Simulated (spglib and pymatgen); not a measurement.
Space group P4/nmm, origin choice 1 (No. 129); a = 3.7592 Å, b = 3.7592 Å, c = 13.0986 Å, α = 90.00°, β = 90.00°, γ = 90.00°

| atom | site | symmetry | x | y | z |
|---|---|---|---|---|---|
| Na | 2c | 4mm | 0.0000 | 0.5000 | 0.4165 |
| Nd | 2c | 4mm | 0.0000 | 0.5000 | 0.1081 |
| Ti | 2c | 4mm | 0.5000 | 0.0000 | 0.2711 |
| O | 2c | 4mm | 0.5000 | 0.0000 | 0.0695 |
| O | 2c | 4mm | 0.5000 | 0.0000 | 0.4059 |
| O | 4f | 2mm. | 0.0000 | 0.0000 | 0.2339 |

All Ti atoms are moved by 0.15 Å along [100], the rest is kept.

Q: Which space group has the crystal after this change?

A: Orthorhombic, point group mm2 (order 4, from 16), Pearson symbol oP14. Geometry alone; nothing is said of energy. Sites in one of the equivalent settings:

Space group Pmn2₁ (No. 31); a = c = 3.7592 Å, b = 13.0986 Å, α = β = γ = 90.00°

```json
[
 {"atom": "Na", "site": "2a", "symmetry": "m..", "x": "0.5000", "y": "0.4165", "z": "0.0000"},
 {"atom": "Nd", "site": "2a", "symmetry": "m..", "x": "0.5000", "y": "0.1081", "z": "0.0000"},
 {"atom": "Ti", "site": "2a", "symmetry": "m..", "x": "0.0000", "y": "0.2711", "z": "0.5399"},
 {"atom": "O", "site": "2a", "symmetry": "m..", "x": "0.0000", "y": "0.0695", "z": "0.5000"},
 {"atom": "O", "site": "2a", "symmetry": "m..", "x": "0.0000", "y": "0.4059", "z": "0.5000"},
 {"atom": "O", "site": "2a", "symmetry": "m..", "x": "0.0000", "y": "0.2339", "z": "0.0000"},
 {"atom": "O", "site": "2a", "symmetry": "m..", "x": "0.0000", "y": "0.7661", "z": "0.0000"}
]
```

Structure: Materials Project mp-20980, relaxed with DFT. Worked out with spglib and pymatgen to 0.01 Å.
